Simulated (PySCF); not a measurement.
Gas-phase reaction: 2 WOCl4 + 2 WO2F2 + O2 ⇌ 4 F + 4 WO2Cl2

Method: PySCF energies plus ideal-gas RRHO corrections (1 bar). † marks an energy on the PBE0/def2-TZVP geometry and frequencies; other levels use their own. MP2 and CCSD(T) freeze the core. Open shells (unrestricted): O2 (multiplicity 3), F (multiplicity 2); the rest are closed-shell singlets. Spin-orbit splitting is ignored; it lowers the true energy and changes the entropy of F. B3LYP is the form with VWN-RPA correlation. W: scalar-relativistic def2 core potential, no spin-orbit coupling. WO2F2: computed as isolated molecules; such fragments, hydroxides, amides, oligomers or adducts are transient or little studied in the gas. MP2 isn't extrapolated to the basis-set limit. CCSD(T) isn't extrapolated to the basis-set limit. Warning, large T1 diagnostic: WO2Cl2, WO2F2, WOCl4 (CCSD(T)/def2-SVP†).

```csv
level,"ΔH°(298 K), kJ"
B3LYP/def2-TZVP†,?
BLYP/def2-TZVP†,1030
CCSD(T)/def2-SVP†,?
MP2/def2-TZVPP†,?
PBE/def2-SVP,1169
PBE0/def2-SVP†,?
r2SCAN/def2-TZVP†,1037
ωB97M-V/def2-TZVP†,997
```

Q: What belongs in the gaps?

A: 
- B3LYP/def2-TZVP†, ΔH°(298 K), kJ: 972
- CCSD(T)/def2-SVP†, ΔH°(298 K), kJ: 863
- MP2/def2-TZVPP†, ΔH°(298 K), kJ: 944
- PBE0/def2-SVP†, ΔH°(298 K), kJ: 1030
